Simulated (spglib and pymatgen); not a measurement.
# KV5S8: a form to analyse

```
KV5S8
1.0
    8.72604    -1.65624     0.00000
    8.72604     1.65624     0.00000
   -2.13277     0.00000     8.52263
K V S
1 5 8
Cartesian
  7.65966   0.00000   4.26132
  0.00000   0.00000   0.00000
  9.18753   0.00000   8.40758
  6.13180   0.00000   0.11506
 11.64131   0.00000   2.84230
  3.67801   0.00000   5.68033
  5.66123   0.00000   7.09339
  9.65809   0.00000   1.42925
 15.60173   0.00000   1.56390
 -0.28241   0.00000   6.95873
 13.48424   0.00000   4.32779
  1.83508   0.00000   4.19484
 11.45486   0.00000   7.24168
  3.86446   0.00000   1.28095
```

Problem. Compute the reciprocal basis b1, b2, b3 (a_i·b_j = 2π δ_ij).

Solution. rows in 1/Å:
```
 0.3600  -1.8968   0.0901
 0.3600   1.8968   0.0901
 0.0000   0.0000   0.7372
```

Zone volume 1.007 Å⁻³.

Problem. How many irreducible k-points remain of a Γ-centred 13×13×5 mesh, with time reversal?

Solution. 231 of 845.

The structure is the DFT-relaxed one (GGA, GGA+U or r2SCAN) of Materials Project entry mp-1103728. Analysis: spglib and pymatgen, 0.01 Å.
